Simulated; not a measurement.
# A defect in a wire: armchair graphene nanoribbon (N = 4, H edges), Si in place of one edge or surface C

Wanted: the relaxed defect and the transmission past it, beside the channels of the perfect wire.

Main program and level: unnamed code; DFT PBE, plane waves, PAW; relaxation of a wire's period, in the first sound run; inputs show where later runs differ.

## 1. The structure

The cell holds 12 atoms: 8 C and 4 H. Cell: a = 12.543 Å, b = 7.000 Å, c = 4.260 Å, α = 90.0°, β = 90.0°, γ = 90.0°. Vacuum lies along a and b. The structure's axis is c.

## 2. Relaxing the period

Band widths follow the bond lengths, so the wire is relaxed first. The atoms and the third cell vector are free; the box across stays fixed as vacuum. A Fermi-Dirac smearing is set since the result may be a metal. The pressure printed is a third of the stress's trace over the whole box, vacuum included; only the stress along the axis is relaxed.

Contents of input.yaml:

```yaml
crystal:
  lattice:
    - [12.543, 0.0, 0.0]
    - [0.0, 7.0, 0.0]
    - [0.0, 0.0, 4.26]
  atoms:
    - { symbol: C, position: [0.352917738, 0.5, 0.0] }
    - { symbol: C, position: [0.549004172, 0.5, 0.0] }
    - { symbol: C, position: [0.352917738, 0.5, 0.333333333] }
    - { symbol: C, position: [0.549004172, 0.5, 0.333333333] }
    - { symbol: H, position: [0.720925025, 0.5, 0.374413146] }
    - { symbol: H, position: [0.279040102, 0.5, 0.458920188] }
    - { symbol: C, position: [0.450960955, 0.5, 0.5] }
    - { symbol: C, position: [0.647047389, 0.5, 0.5] }
    - { symbol: C, position: [0.450960955, 0.5, 0.833333333] }
    - { symbol: C, position: [0.647047389, 0.5, 0.833333333] }
    - { symbol: H, position: [0.279040102, 0.5, 0.874413146] }
    - { symbol: H, position: [0.720925025, 0.5, 0.958920188] }
kpoints:
  mp_grid: { grid: [1, 1, 19] }
scf:
  occupations: { method: fermi_dirac, width: 0.05 }
hamiltonian:
  xc: pbe
relax:
  cell: { fix: [a, b, alpha, beta, gamma] }
  max_steps: 60
```

Command:

```console
> dft run input.yaml --threads 8 --pin off --max-ram 16384MiB --backend cpu --events-out ev --progress --plain --runs-dir out
```

Numbers of over 12 decimals in the logs are rounded to 6 here.

The program printed:

```text
Engine: dft, aarch64-unknown-linux-gnu
Pseudopotentials: kind: paw
Pseudopotential: C, paw, valence charge 4, recommended cutoff 420 eV (normal), C.paw
Pseudopotential: H, paw, valence charge 1, recommended cutoff 420 eV (normal), H.paw
Functional definition: PBE
  parameter kappa = 0.804
  parameter beta = 0.066725
  exchange = pbe_x(kappa = kappa, mu = beta*pi^2/3)
  correlation = pbe_c(beta = beta)
Crystal: 12 atoms, lattice volume = 374.032 Å³
Basis set: ecut = 420 eV, 7325 PW (Γ), exchange–correlation on 180×96×60 points (8 copies of the dense FFT grid, shifted against one another)
Bands: 30, of which v1, the nominal top of the filled ones, is band 18 counted from 1 (17 counted from 0)
Symmetry: 8 space group operations
Space group: Pmma (ITA 51), of the structure as read, at distance tolerance 7.2e-5 Å
k-points: 10 of 19
Non-local potential: C, projectors of the file, l = 0: 2, l = 1: 2, l = 2: 1
Non-local potential: H, projectors of the file, l = 0: 2, l = 1: 1
PAW form: soft (Blöchl's): semilocal exchange-correlation on the pseudo side does not see the compensation charge
PAW one-centre angular grid: C, 110 points (default); XC on 64 Gauss nodes
PAW one-centre angular grid: H, 110 points (default); XC on 64 Gauss nodes
Initial density: superposition of atomic densities (neutral atoms: chi_scale 0, normalization atom), corrected by the library's trained network
Initial wavefunctions: pseudopotential atomic-orbital guess
Functional: x = pbe(κ = 0.804, μ = 0.219515), c = pbe(β = 0.066725)
SCF iter   1: F=—  HF=-2070.581422 eV  |F-HF|=—  |Δ(HF+E_count)|=         —  Δρ=2.40e-3  dr2=5.58e-2  ethr=1.77e-3  ⟨swp⟩=6.5  Hψ=1610  notcnv=0  defer=21
preconditioner: auto → Resta (q_TF=auto, 1.847 Å⁻¹)  ε∞=1.7  [insulator: Δε(μ)=2.362 eV  Ē_g=13.655 eV  σ=0.050 eV  W_gap=1.00  n_scr=44 (ndim 8)  ℏωp=11.5 eV  f_vac=0.666  D(μ)=0.00/eV (n_scr^D=0)  ε∞_Penn≈1.7  vacuum switching on, ρ_ref=1.4e-2 e/Å³]
SCF iter   2: F=—  HF=-2070.568323 eV  |F-HF|=—  |Δ(HF+E_count)|=   1.31e-2  Δρ=1.51e-3  dr2=8.40e-3  ethr=1.55e-4  ⟨swp⟩=2.4  Hψ=549  notcnv=0  defer=49
SCF iter   3: F=—  HF=-2070.567869 eV  |F-HF|=—  |Δ(HF+E_count)|=   4.54e-4  Δρ=6.53e-4  dr2=1.66e-3  ethr=2.33e-5  ⟨swp⟩=2.0  Hψ=457  notcnv=0  defer=49
SCF iter   4: F=—  HF=-2070.568460 eV  |F-HF|=—  |Δ(HF+E_count)|=   5.91e-4  Δρ=1.35e-4  dr2=6.39e-5  ethr=4.61e-6  ⟨swp⟩=2.6  Hψ=480  notcnv=0  defer=49
SCF iter   5: F=—  HF=-2070.568611 eV  |F-HF|=—  |Δ(HF+E_count)|=   1.51e-4  Δρ=3.44e-5  dr2=2.64e-6  ethr=1.77e-7  ⟨swp⟩=2.1  Hψ=490  notcnv=0  defer=49
SCF iter   6: F=-2070.568613 eV  HF=-2070.568613 eV  |F-HF|=7.54e-8  |Δ(HF+E_count)|=   1.27e-6  Δρ=4.59e-6  dr2=3.58e-8  ethr=2.78e-10  ⟨swp⟩=3.1  Hψ=1144  notcnv=0
SCF 1 converged in 6 iterations: F = -2070.568613 eV  dr2 = 3.58e-8
  greatest PAW one-centre occupation: 0.674 electrons in one spin orbital (limit 2), on the C atom at site 8 (counted from 0), in its partial waves of l = 0
relax step   1: F+E_penalty+E_count = -2070.56861274 eV  Δ(F+E_penalty+E_count) = +0.000e0 eV  max|allowed force component| = 2.629e0 eV/Å  Δτ_max = 0.0000 Å  P = +0.257 GPa  Ω = 374.032 Å³  fix = [a, b, alpha, beta, gamma]  reactions: a +0.246, b +0.092 GPa  (6 SCF iters, dr2 threshold 1.00e-7 eV, accepted)
Crystal: 12 atoms, lattice volume = 379.062 Å³
Basis set: ecut = 420 eV, 7441 PW (Γ), exchange–correlation on 180×96×60 points (8 copies of the dense FFT grid, shifted against one another)
Initial density: handed on by an earlier stage of this run
Initial wavefunctions: those handed on with the density
iter 1 solved again at ethr=2.60e-4 eV; its pass at ethr=3.10e-3 eV (dr2=9.36e-2 eV) is discarded
SCF iter   1: F=—  HF=-2070.808533 eV  |F-HF|=—  |Δ(HF+E_count)|=         —  Δρ=6.19e-3  dr2=9.82e-2  ethr=2.60e-4  ⟨swp⟩=3.9  Hψ=1394  notcnv=0
preconditioner: auto → Resta (q_TF=auto, 1.843 Å⁻¹)  ε∞=1.7  [insulator: Δε(μ)=2.503 eV  Ē_g=13.471 eV  σ=0.050 eV  W_gap=1.00  n_scr=44 (ndim 8)  ℏωp=11.4 eV  f_vac=0.675  D(μ)=0.00/eV (n_scr^D=0)  ε∞_Penn≈1.7  vacuum switching on, ρ_ref=1.3e-2 e/Å³]
SCF iter   2: F=—  HF=-2070.785928 eV  |F-HF|=—  |Δ(HF+E_count)|=   2.26e-2  Δρ=2.61e-3  dr2=1.21e-2  ethr=2.60e-4  ⟨swp⟩=2.6  Hψ=558  notcnv=0
SCF iter   3: F=—  HF=-2070.785381 eV  |F-HF|=—  |Δ(HF+E_count)|=   5.46e-4  Δρ=1.03e-3  dr2=2.02e-3  ethr=3.36e-5  ⟨swp⟩=2.1  Hψ=439  notcnv=0
SCF iter   4: F=—  HF=-2070.785492 eV  |F-HF|=—  |Δ(HF+E_count)|=   1.10e-4  Δρ=2.41e-4  dr2=1.07e-4  ethr=5.60e-6  ⟨swp⟩=2.1  Hψ=410  notcnv=0
SCF iter   5: F=—  HF=-2070.785635 eV  |F-HF|=—  |Δ(HF+E_count)|=   1.43e-4  Δρ=3.37e-5  dr2=3.77e-6  ethr=2.97e-7  ⟨swp⟩=2.2  Hψ=447  notcnv=0
SCF iter   6: F=-2070.785637 eV  HF=-2070.785637 eV  |F-HF|=1.21e-7  |Δ(HF+E_count)|=   1.67e-6  Δρ=7.81e-6  dr2=1.64e-7  ethr=3.33e-9  ⟨swp⟩=5.0  Hψ=975  notcnv=0
SCF 2 converged in 6 iterations: F = -2070.785637 eV  dr2 = 1.64e-7
  greatest PAW one-centre occupation: 0.675 electrons in one spin orbital (limit 2), on the C atom at site 9 (counted from 0), in its partial waves of l = 0
relax step   2: F+E_penalty+E_count = -2070.78563668 eV  Δ(F+E_penalty+E_count) = -2.170e-1 eV  max|allowed force component| = 8.073e-1 eV/Å  Δτ_max = 0.0565 Å  P = +0.050 GPa  Ω = 379.062 Å³  energy of the carried Pulay correction = -4.040e-3 eV  fix = [a, b, alpha, beta, gamma]  reactions: a +0.319, b +0.079 GPa  (6 SCF iters, dr2 threshold 1.20e-6 eV, accepted)
Crystal: 12 atoms, lattice volume = 379.464 Å³
iter 1 solved again at ethr=2.41e-5 eV; its pass at ethr=3.10e-3 eV (dr2=8.66e-3 eV) is discarded
SCF iter   1: F=—  HF=-2070.803842 eV  |F-HF|=—  |Δ(HF+E_count)|=         —  Δρ=1.88e-3  dr2=9.64e-3  ethr=2.41e-5  ⟨swp⟩=2.3  Hψ=1287  notcnv=0
preconditioner: auto → Resta (q_TF=auto, 1.843 Å⁻¹)  ε∞=1.7  [insulator: Δε(μ)=2.478 eV  Ē_g=13.480 eV  σ=0.050 eV  W_gap=1.00  n_scr=44 (ndim 8)  ℏωp=11.4 eV  f_vac=0.672  D(μ)=0.00/eV (n_scr^D=0)  ε∞_Penn≈1.7  vacuum switching on, ρ_ref=1.3e-2 e/Å³]
SCF iter   2: F=—  HF=-2070.801032 eV  |F-HF|=—  |Δ(HF+E_count)|=   2.81e-3  Δρ=7.62e-4  dr2=1.08e-3  ethr=2.41e-5  ⟨swp⟩=2.0  Hψ=435  notcnv=0
SCF iter   3: F=—  HF=-2070.800996 eV  |F-HF|=—  |Δ(HF+E_count)|=   3.57e-5  Δρ=2.51e-4  dr2=1.71e-4  ethr=3.00e-6  ⟨swp⟩=2.2  Hψ=467  notcnv=0
SCF iter   4: F=—  HF=-2070.800978 eV  |F-HF|=—  |Δ(HF+E_count)|=   1.78e-5  Δρ=7.04e-5  dr2=9.81e-6  ethr=4.76e-7  ⟨swp⟩=2.2  Hψ=466  notcnv=0
SCF iter   5: F=-2070.800981 eV  HF=-2070.800981 eV  |F-HF|=1.10e-7  |Δ(HF+E_count)|=   2.10e-6  Δρ=1.34e-5  dr2=4.25e-7  ethr=3.33e-9  ⟨swp⟩=5.0  Hψ=994  notcnv=0
SCF 3 converged in 5 iterations: F = -2070.800981 eV  dr2 = 4.25e-7
  greatest PAW one-centre occupation: 0.677 electrons in one spin orbital (limit 2), on the C atom at site 9 (counted from 0), in its partial waves of l = 0
relax step   3: F+E_penalty+E_count = -2070.80098068 eV  Δ(F+E_penalty+E_count) = -1.534e-2 eV  max|allowed force component| = 6.886e-2 eV/Å  Δτ_max = 0.0135 Å  P = +0.068 GPa  Ω = 379.464 Å³  energy of the carried Pulay correction = -4.361e-3 eV  fix = [a, b, alpha, beta, gamma]  reactions: a -0.044, b +0.077 GPa  (5 SCF iters, dr2 threshold 1.20e-6 eV, accepted)
[...]
relax step   4: F+E_penalty+E_count = -2070.80118759 eV  Δ(F+E_penalty+E_count) = -2.069e-4 eV  max|allowed force component| = 1.480e-2 eV/Å  Δτ_max = 0.0023 Å  P = +0.020 GPa  Ω = 379.644 Å³  energy of the carried Pulay correction = -4.505e-3 eV  fix = [a, b, alpha, beta, gamma]  reactions: a -0.017, b +0.077 GPa  (4 SCF iters, dr2 threshold 2.96e-7 eV, accepted)
[...]
relax step   5: F+E_penalty+E_count = -2070.80121073 eV  Δ(F+E_penalty+E_count) = -2.314e-5 eV  max|allowed force component| = 7.753e-3 eV/Å  Δτ_max = 0.0007 Å  P = +0.022 GPa  Ω = 379.645 Å³  energy of the carried Pulay correction = -4.505e-3 eV  fix = [a, b, alpha, beta, gamma]  reactions: a -0.007, b +0.077 GPa  (4 SCF iters, dr2 threshold 1.37e-8 eV, accepted)
Initial wavefunctions: pseudopotential atomic-orbital guess (no wavefunctions were taken with the density)
iter 1 solved again at ethr=3.72e-7 eV; its pass at ethr=3.10e-3 eV (dr2=1.34e-4 eV) is discarded
SCF iter   1: F=—  HF=-2070.804497 eV  |F-HF|=—  |Δ(HF+E_count)|=         —  Δρ=7.74e-5  dr2=1.67e-6  ethr=3.72e-7  ⟨swp⟩=3.8  Hψ=2571  notcnv=0
preconditioner: auto → Resta (q_TF=auto, 1.842 Å⁻¹)  ε∞=1.7  [insulator: Δε(μ)=2.460 eV  Ē_g=13.480 eV  σ=0.050 eV  W_gap=1.00  n_scr=44 (ndim 8)  ℏωp=11.4 eV  f_vac=0.672  D(μ)=0.00/eV (n_scr^D=0)  ε∞_Penn≈1.7  vacuum switching on, ρ_ref=1.3e-2 e/Å³]
SCF iter   2: F=—  HF=-2070.805454 eV  |F-HF|=—  |Δ(HF+E_count)|=   9.58e-4  Δρ=3.91e-5  dr2=3.88e-7  ethr=4.64e-9  ⟨swp⟩=2.0  Hψ=547  notcnv=0
SCF iter   3: F=—  HF=-2070.805873 eV  |F-HF|=—  |Δ(HF+E_count)|=   4.18e-4  Δρ=4.02e-6  dr2=1.63e-8  ethr=1.08e-9  ⟨swp⟩=2.0  Hψ=565  notcnv=0
SCF iter   4: F=—  HF=-2070.805882 eV  |F-HF|=—  |Δ(HF+E_count)|=   8.93e-6  Δρ=5.64e-7  dr2=8.86e-10  ethr=4.52e-11  ⟨swp⟩=2.2  Hψ=474  notcnv=0
SCF iter   5: F=—  HF=-2070.805882 eV  |F-HF|=—  |Δ(HF+E_count)|=   2.03e-9  Δρ=2.69e-7  dr2=4.57e-10  ethr=1.00e-12  ⟨swp⟩=5.6  Hψ=1050  notcnv=0
SCF iter   6: F=-2070.805882 eV  HF=-2070.805882 eV  |F-HF|=3.97e-9  |Δ(HF+E_count)|=   1.04e-9  Δρ=5.80e-8  dr2=1.22e-11  ethr=1.00e-12  ⟨swp⟩=3.2  Hψ=1126  notcnv=0
SCF 6 converged in 6 iterations: F = -2070.805882 eV  dr2 = 1.22e-11
relax step   6: F+E_penalty+E_count = -2070.80588154 eV  Δ(F+E_penalty+E_count) = -4.671e-3 eV  max|allowed force component| = 7.174e-3 eV/Å  Δτ_max = 0.0000 Å  P = +0.036 GPa  Ω = 379.645 Å³  fix = [a, b, alpha, beta, gamma]  reactions: a -0.003, b +0.096 GPa  stress off target by 1.49e-2 GPa on what of the cell is left free  SCF on the basis re-selected at this cell (its energy is not comparable with the rows above)  (6 SCF iters)
basis re-selected at this cell: Δ(F+E_penalty+E_count) = -4.671e-3 eV, ΔP = +0.014 GPa vs the last step (what re-selecting the basis moved, of the pressure what is left beyond the Pulay correction that the steps carried, after the strain that the cell walked since its last selection, with what the two solves' SCF thresholds leave and, on support functions, any second-order correction that the steps lacked; it is no m [...]
SCF converged after 6 iterations
Free energy (F): -2070.805882 eV
Harris-Foulkes:  -2070.805882 eV  (|F-HF|=3.97e-9)
Internal energy: -2070.805882 eV  (E = F + TS)
E sigma→0 (E₀):  -2070.805882 eV
Fermi energy:    -1.617628 eV
--- Per-component energies (eV) ---
  E_band       = -369.908384
  E_kinetic    = 778.857775
  E_local      = -5957.738418  (includes V_loc(G=0)·N_el)
  E_nonlocal   = 225.558442
  E_hartree    = 2580.079343
  E_xc         = -418.525073
  E_vxc        = -519.629211  (∫ρ·V_xc dr)
  E_paw        = -796.931120  (= ΣΔE_a)
  E_vpaw       = -57.110392  (= ΣTr[D̂ρ^β])
  E_aug_tail   = -0.005454  (compensation charges beyond the density's cutoff)
  E_ewald      = 1517.898623
  E_smearing   = -0.000000  (= −TS)
  E_closure    = 0.000000  (closes the sum)
  Σ components = -2070.805882   (vs F -2070.805882, Δ=0.00e0)
--- Forces (eV/Å), atoms counted from 1 ---
  atom   1  C     -0.00195172    -0.00000000     0.00717434
  atom   2  C     -0.00100623    -0.00000000    -0.00404905
  atom   3  C     -0.00195172    -0.00000000    -0.00717434
  atom   4  C     -0.00100623     0.00000000     0.00404905
  atom   5  H     -0.00128332     0.00000000    -0.00197854
  atom   6  H      0.00128332     0.00000000     0.00197854
  atom   7  C      0.00100623     0.00000000    -0.00404905
  atom   8  C      0.00195172    -0.00000000     0.00717434
  atom   9  C      0.00100623    -0.00000000     0.00404905
  atom  10  C      0.00195172    -0.00000000    -0.00717434
  atom  11  H      0.00128332     0.00000000    -0.00197854
  atom  12  H     -0.00128332     0.00000000     0.00197854
  max |Σ_I F_I| component: 8.67e-19 eV/Å
--- Stress (GPa, compression-positive) ---
       -0.003172       0.000000       0.000000
        0.000000       0.095843       0.000000
        0.000000       0.000000       0.014860
  P = ⅓ Tr σ = 0.0358 GPa (0.358 kbar)
--- Relaxed structure (5 steps of the walk, 5 accepted, 1 SCFs on fresh bases) ---
  F+E_penalty+E_count = -2070.80588154 eV   max|allowed force component| = 7.174e-3 eV/Å   (the final SCF, on the basis selected at the relaxed cell)
  cell:  # Å, volume = 379.6446 Å³
    - [12.543, 0.0, 0.0]
    - [0.0, 7.0, 0.0]
    - [0.0, 0.0, 4.323921]
  atoms:
    - { symbol: C, position: [0.354758, 0.5, 0.00825747] }
    - { symbol: C, position: [0.548979, 0.5, -0.000674905] }
    - { symbol: C, position: [0.354758, 0.5, 0.325076] }
    - { symbol: C, position: [0.548979, 0.5, 0.334008] }
    - { symbol: H, position: [0.721727, 0.5, 0.389701] }
    - { symbol: H, position: [0.278238, 0.5, 0.443633] }
    - { symbol: C, position: [0.450986, 0.5, 0.499325] }
    - { symbol: C, position: [0.645207, 0.5, 0.508257] }
    - { symbol: C, position: [0.450986, 0.5, 0.834008] }
    - { symbol: C, position: [0.645207, 0.5, 0.825076] }
    - { symbol: H, position: [0.278238, 0.5, 0.889701] }
    - { symbol: H, position: [0.721727, 0.5, 0.943633] }
```

It took 5.7 s on 8 threads of Arm Neoverse V1, shared host; peak memory 0.91 GiB; 39 s of CPU time.

Relaxation path:

| step | energy less that of the first step (eV) | largest force component (eV/Å) | pressure (GPa) | volume (Å³) |
| --- | --- | --- | --- | --- |
| 1 | 0.0000 | 2.6294 | 0.26 | 374.03 |
| 2 | -0.2170 | 0.8073 | 0.05 | 379.06 |
| 3 | -0.2324 | 0.0689 | 0.07 | 379.46 |
| 4 | -0.2326 | 0.0148 | 0.02 | 379.64 |
| 5 | -0.2326 | 0.0078 | 0.02 | 379.64 |
| 6* | -0.2373 | 0.0072 | 0.04 | 379.64 |

Relaxation steps marked * repeat the geometry before them on a plane-wave basis chosen anew for their cell, so energy and pressure can jump there.

Forces are held to the 8 operations that the run works with; a distortion that breaks them can't arise in this run.

| cell as run | before | after | change |
| --- | --- | --- | --- |
| c (Å) | 4.260 | 4.324 | +1.5 % |

The atoms that moved most (Å, along periodic axes as changes of fractional coordinates times the final cell, across vacuum about the mean position):

| atom | dx | dy | dz | length |
| --- | --- | --- | --- | --- |
| H12 | 0.010 | 0.000 | -0.066 | 0.067 |
| H6 | -0.010 | 0.000 | -0.066 | 0.067 |
| H5 | 0.010 | 0.000 | 0.066 | 0.067 |
| H11 | -0.010 | 0.000 | 0.066 | 0.067 |
| C1 | 0.023 | 0.000 | 0.036 | 0.043 |
| C8 | -0.023 | 0.000 | 0.036 | 0.043 |
| C3 | 0.023 | 0.000 | -0.036 | 0.043 |
| C10 | -0.023 | 0.000 | -0.036 | 0.043 |

This step gave:

- cell length along the wire: 4.324 Å

The cell's length comes to 4.324 Å with spin left out.

(Continued in part 2 of 4.)

[Logs are printed without paths, hosts, clocks, repeated set-up lines and the standing remarks that a program may print on its own settings, such as how far it seeks lower states.]

[Hosts, paths, dates, database ids (printed as entryN), source tags and the programs' standing remarks are cut or masked in the printed files.]
